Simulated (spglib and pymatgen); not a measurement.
Li2MgH2N2: orthorhombic, a = 5.1368 Å, b = 9.7679 Å, c = 5.2360 Å, α = 90.00°, β = 90.00°, γ = 90.00°.

Problem. Compute d for (323) and (132) and their interplanar angle.

Solution. d(323) = 1.186 Å, d(132) = 1.896 Å, angle between normals 27.2°; both lie in the zone [-5 -3 7].

Problem. Compute d for (2 3 -2) and (-1 1 2) and their interplanar angle.

Solution. d(2 3 -2) = 1.598 Å, d(-1 1 2) = 2.269 Å, angle between normals 133.6°; both lie in the zone [8 -2 5].

Problem. Compute d for (-1 1 3) and (-2 1 2) and their interplanar angle.

Solution. d(-1 1 3) = 1.629 Å, d(-2 1 2) = 1.802 Å, angle between normals 26.4°; both lie in the zone [-1 -4 1].

Structure: Materials Project mp-1193106, relaxed with DFT. Worked out with spglib and pymatgen to 0.01 Å.
